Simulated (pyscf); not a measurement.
Thermochemistry of product channels of H₃C–Al [singlet] + hydrogen fluoride (HF) on the singlet surface, in eV, from CCSD(T)/def2-TZVPP + ΔMP2(QZVPP) energies (ideal gas, 1 atm, RRHO with modes under 100 cm⁻¹ raised to 100, one conformer, R ln 2 for rigid chiral ones). PySCF, gas phase, ωB97X-D3(BJ)/def2-SVP geometries. MP2 and CC: frozen core, UHF for open shells. ΔMP2 is the change of the MP2 total energy from the triple- to the quadruple-zeta basis.

```csv
products,ΔE,ΔH(298 K),ΔG(298 K),ΔG(1200 K)
F–Al [singlet] + methane (CH₄),-2.62,-2.54,-2.50,-2.30
H₃C–AlH–F,-3.06,-3.06,-2.69,-1.58
```

These are energies of the channels, which say nothing of barriers. The CCSD(T) − MP2 part came from the unnamed code, without density fitting, on the same reference.
